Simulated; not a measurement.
We look at the energy of the free C(0001) layer (cell A) over C (graphite, P6₃/mmc). Reaction: 2 C (graphite) → cell A. A negative value means that the right-hand side lies lower. The value is per atom of the right-hand side.

Cell A: a layer of C (graphite, P6₃/mmc), 2 atoms, hexagonal cell of 2.46 Å (5.3 Å²), symmetry P6/mmm, 0.0 Å thick under 16 Å of vacuum, in-plane vectors held at the crystal's; planes from bottom to top: C2, all atoms in one plane; all atoms within 0.5 Å of the crystal's sites, so no reconstruction; spin state with PBE: run without spin, k-point mesh 14×14×1.
```yaml
crystal:
  lattice:
    - [2.46496, 0.00000, 0.00000]
    - [-1.23248, 2.13472, 0.00000]
    - [0.00000, 0.00000, 16.00000]
  atoms:
    - { symbol: C, position: [0.00000, 0.00000, 0.50000] }
    - { symbol: C, position: [0.66667, 0.33333, 0.50000] }
```

Reference: C (graphite, P6₃/mmc), 4 atoms in the cell, a perfect crystal on lattice vectors that match the other cells', k-point mesh 14×14×4 on the run's own vectors.

Plane-wave PAW calculations with the program, its PAW set soft_1, cutoff 420 eV, 500 eV for r2SCAN. The structures are at rest with PBE+D3(BJ), within the held lattices; other levels are single points on them. HSE06 runs on coarser k-point meshes, mended by the PBE difference between the two meshes. Neutral cells; Fermi-Dirac smearing of at most 0.05 eV in the solids, energies taken to zero width. The lattices are those relaxed with PBE+D3(BJ), so at other levels the solids can be strained, which adds to the spread. A dispersion term (D3(BJ), or D4 for r2SCAN) was computed beside these levels and is taken off wherever the name lacks it. Static lattices, no vibrational contributions.

Question: What value does PBE give?

Answer: -13 meV/atom, for 2 C (graphite) → cell A.

Question: How does the value move with the functional?

Answer: 
```csv
Level,value (meV/atom),less PBE
r2SCAN,16,29
r2SCAN+D4,55,68
HSE06,-9,4
```

The levels span 68 meV/atom, from PBE (-13) to r2SCAN+D4 (55). They disagree on the sign.
